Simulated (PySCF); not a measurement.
Gas-phase reaction: 4 SiH₃ = 3 SiH₄ + Si

Method: PySCF energies plus ideal-gas RRHO corrections (1 bar). The comparison is the NASA 1993 polynomial table, which mixes measured and estimated data. After a fit of one offset per element over all species, the range-separated, M06-2X, PBE0/def2-QZVP and CCSD(T)/def2-TZVPP enthalpies, where run, lie to one side of the table for SiH₃ (-20 kJ/mol): a fault of the table's entry, another state or a shared error of the levels is possible; this was not checked at source. † marks an energy on the PBE0/def2-TZVP geometry and frequencies; other levels use their own. MP2 and CCSD(T) freeze the core. 6-31G* has spherical d functions here. Open shells (unrestricted): SiH₃ (multiplicity 2), Si (multiplicity 3, electronic degeneracy 9); the rest are closed-shell singlets. Spin-orbit splitting is ignored; it lowers the true energy and changes the entropy of Si. B3LYP is the form with VWN-RPA correlation. For this reaction the table lies outside the span of B3LYP, CCSD(T), M06-2X, MP2, PBE0, r2SCAN, ωB97M-V, ωB97X-V in their largest bases here; which side is off was not settled. MP2 isn't extrapolated to the basis-set limit; its ΔH°(298 K) is -229.4 kJ in def2-SVP and -234.9 kJ in def2-TZVPP. CCSD(T) isn't extrapolated to the basis-set limit; its ΔH°(298 K) is -241.3 kJ in def2-SVP and -242.2 kJ in def2-TZVPP. The harmonic model lacks anharmonicity and excited electronic states, which grow with temperature; levels with a mode under 35 cm⁻¹ are left out. The table's entry may be an old estimate for SiH₃ (not checked at source).

```tsv
level	ΔH°(298 K), kJ	minus table	ΔG°(800 K), kJ
table	-284.5	-	-216.7
B3LYP/def2-TZVP†	-220.6	63.9	-150.7
CCSD(T)/def2-SVP†	-241.3	43.2	-171.4
HF/6-31G*	-197.2	87.3	-127.4
MP2/def2-SVP†	-229.4	55.1	-159.5
MP2/def2-TZVPP†	-234.9	49.6	-164.9
PBE/def2-TZVP†	-193.3	91.2	-123.4
PBE0/def2-SVP†	-199.6	84.9	-129.7
LDA/def2-TZVP†	-210.6	73.9	-140.6
ωB97M-V/def2-TZVP†	-251.0	33.5	-181.0
ωB97X-V/def2-TZVP†	-238.1	46.4	-168.1
```
